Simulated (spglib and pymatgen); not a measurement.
Space group P4/mmm (No. 123); a = 3.996 Å, b = 3.996 Å, c = 7.160 Å, α = 90.00°, β = 90.00°, γ = 90.00°

```
atom  site  symmetry       x       y       z
----  ----  --------  ------  ------  ------
Sn      1a     4/mmm  0.0000  0.0000  0.0000
P       1d     4/mmm  0.5000  0.5000  0.5000
Pt      1c     4/mmm  0.5000  0.5000  0.0000
Pt      4i      2mm.  0.0000  0.5000  0.2997
```

List all atoms of the conventional cell.

7 atoms, in fractional coordinates:

| atom | x | y | z |
|---|---|---|---|
| Sn | 0.0000 | 0.0000 | 0.0000 |
| P | 0.5000 | 0.5000 | 0.5000 |
| Pt | 0.5000 | 0.5000 | 0.0000 |
| Pt | 0.0000 | 0.5000 | 0.2997 |
| Pt | 0.0000 | 0.5000 | 0.7003 |
| Pt | 0.5000 | 0.0000 | 0.2997 |
| Pt | 0.5000 | 0.0000 | 0.7003 |

The structure is the DFT-relaxed one (GGA, GGA+U or r2SCAN) of Materials Project entry mp-1078155. Analysis: spglib and pymatgen, 0.01 Å.
